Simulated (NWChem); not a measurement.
Isomers of CH5FO2Si, each optimised at PBE0/def2-SVP with NWChem, gas phase unless a solvent is named. Flexible species stand in one conformer each, which need not be the lowest.  Relative energies count from the lowest isomer at each level and are electronic, without zero-point energy, on those geometries. Shieldings are non-relativistic GIAO values without spin-orbit effects.

A: CO[SiH](O)F
B: OC[Si@H](O)F
C: [Si](O)(C)(O)F
D: O[SiH](O)CF

```tsv
quantity	A	B	C	D
relative energy, PBE/def2-TZVP (kcal/mol)	25.2	54.0	0.0	?
relative energy, PBE0/def2-TZVP (kcal/mol)	25.7	55.9	0.0	?
dipole (D), PBE0/def2-SVP	1.73	2.07	1.27	?
29Si shift against tetramethylsilane, PBE0/pcSseg-1 (ppm)	-52.9	-12.3	-28.4	?
```

Q: What belongs in the gaps?

A: 
- relative energy, PBE/def2-TZVP (kcal/mol), D: 64.8
- relative energy, PBE0/def2-TZVP (kcal/mol), D: 66.5
- dipole (D), PBE0/def2-SVP, D: 1.82
- 29Si shift against tetramethylsilane, PBE0/pcSseg-1 (ppm), D: -18.5
